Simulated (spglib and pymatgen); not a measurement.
```
CELL_PARAMETERS angstrom
      6.41197    -2.74824     0.00000
      6.41197     2.74824     0.00000
     -3.32206     0.00000     6.09899
ATOMIC_POSITIONS crystal
  Tl 0.81338 0.81338 0.36148
  Tl 0.18662 0.18662 0.63852
  Fe 0.75149 0.24851 0.00000
  Fe 0.24851 0.75149 0.00000
  Se 0.53566 0.53566 0.29267
  Se 0.46434 0.46434 0.70733
  Se 0.16459 0.16459 0.08813
  Se 0.83541 0.83541 0.91187
```

Problem. Compute the reciprocal basis b1, b2, b3 (a_i·b_j = 2π δ_ij).

Solution. rows in 1/Å:
```
 0.4900  -1.1431   0.2669
 0.4900   1.1431   0.2669
 0.0000   0.0000   1.0302
```

Zone volume 1.154 Å⁻³.

Problem. Reduce the Γ-centred 8×8×6 Monkhorst–Pack mesh by symmetry and time reversal: how many points are left?

Solution. 114 of 384.

Structure: Materials Project mp-9810, relaxed with DFT. (spglib and pymatgen; tolerance 0.01 Å.)
